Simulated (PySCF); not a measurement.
Gas-phase reaction: 2 SiH2Cl + 2 Cl2 ⇌ 2 SiHCl3 + H2

Energies from PySCF (xtb for GFN2), thermal terms from the rigid-rotor harmonic-oscillator model, ideal gas at 1 bar. † marks an energy on the PBE0/def2-TZVP geometry and frequencies; other levels use their own. MP2 freezes the core. Open shells (unrestricted): SiH2Cl (multiplicity 2); the rest are closed-shell singlets. GFN2 has no spin-polarisation term. SiH2Cl: computed as isolated molecules; such fragments, hydroxides, amides, oligomers or adducts are transient or little studied in the gas. MP2 isn't extrapolated to the basis-set limit.

PBE0/def2-SVP† gives ΔH°(298 K) = -1014 kJ.

What do r2SCAN/def2-TZVP†, GFN2-xTB, MP2/def2-SVP† give?

r2SCAN/def2-TZVP†: -1019 kJ; GFN2-xTB: -786 kJ; MP2/def2-SVP†: -1069 kJ. For scale, ΔH°(298 K) is -1014 kJ at this level, -1045 kJ at ωB97M-V/def2-TZVP†, and runs from -1082 to -786 kJ over the 20 levels computed.
